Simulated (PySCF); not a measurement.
Gas-phase reaction: 6 HO2 ⇌ 3 H2O2 + 2 O3

Computed with PySCF and rigid-rotor harmonic-oscillator thermochemistry at 1 bar. 'Table' is the NASA 1993 thermochemical table (part measured, part estimated). After a fit of one offset per element over all species, the range-separated, M06-2X, PBE0/def2-QZVP and CCSD(T)/def2-TZVPP enthalpies, where run, lie to one side of the table for O3 (+19 kJ/mol): a fault of the table's entry, another state or a shared error of the levels is possible; this was not checked at source. † marks an energy on the PBE0/def2-TZVP geometry and frequencies; other levels use their own. CCSD(T) freezes the core. 6-31G* has spherical d functions here. Open shells (unrestricted): HO2 (multiplicity 2); the rest are closed-shell singlets. B3LYP is the form with VWN-RPA correlation. CCSD(T) isn't extrapolated to the basis-set limit. Strong static correlation: O3. The table's entry may be an old estimate for HO2 (not checked at source). Warning, large T1 diagnostic: O3 (CCSD(T)/def2-SVP†).

```json
[
 {"level": "table", "ΔH°(298 K), kJ": "-200.6"},
 {"level": "B3LYP/def2-TZVP†", "ΔH°(298 K), kJ": "-40.3"},
 {"level": "BLYP/def2-TZVP†", "ΔH°(298 K), kJ": "-120.1"},
 {"level": "CCSD(T)/def2-SVP†", "ΔH°(298 K), kJ": "(withheld)"},
 {"level": "HF/6-31G*", "ΔH°(298 K), kJ": "563.5"},
 {"level": "PBE/def2-TZVP†", "ΔH°(298 K), kJ": "(withheld)"},
 {"level": "PBE0/def2-QZVP†", "ΔH°(298 K), kJ": "(withheld)"},
 {"level": "r2SCAN/def2-TZVP†", "ΔH°(298 K), kJ": "-77.7"},
 {"level": "ωB97X-V/def2-TZVP†", "ΔH°(298 K), kJ": "(withheld)"}
]
```

**Question.** What belongs in the gaps?

**Answer.** 
- CCSD(T)/def2-SVP†, ΔH°(298 K), kJ: -102.6
- PBE/def2-TZVP†, ΔH°(298 K), kJ: -157.4
- PBE0/def2-QZVP†, ΔH°(298 K), kJ: -37.3
- ωB97X-V/def2-TZVP†, ΔH°(298 K), kJ: -28.0
